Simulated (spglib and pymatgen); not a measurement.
```yaml
crystal:
  lattice:
    - [3.89320, 0.00000, 0.00000]
    - [0.00000, 3.89320, 0.00000]
    - [0.00000, 0.00000, 3.89320]
  atoms:
    - { symbol: Sr, position: [0.50000, 0.50000, 0.50000] }
    - { symbol: Cr, position: [0.00000, 0.00000, 0.00000] }
    - { symbol: O, position: [0.50000, 0.00000, 0.00000] }
    - { symbol: O, position: [0.00000, 0.50000, 0.00000] }
    - { symbol: O, position: [0.00000, 0.00000, 0.50000] }
```

Problem. Give the reciprocal lattice vectors (with 2π) and the volume of the Brillouin zone.

Solution. rows in 1/Å:
```
1.6139  0.0000  0.0000
0.0000  1.6139  0.0000
0.0000  0.0000  1.6139
```

Zone volume 4.204 Å⁻³.

Problem. Reduce the Γ-centred 10×10×10 Monkhorst–Pack mesh by symmetry and time reversal: how many points are left?

Solution. 56 of 1000.

The structure is the DFT-relaxed one (GGA, GGA+U or r2SCAN) of Materials Project entry mp-20029. Analysis: spglib and pymatgen, 0.01 Å.
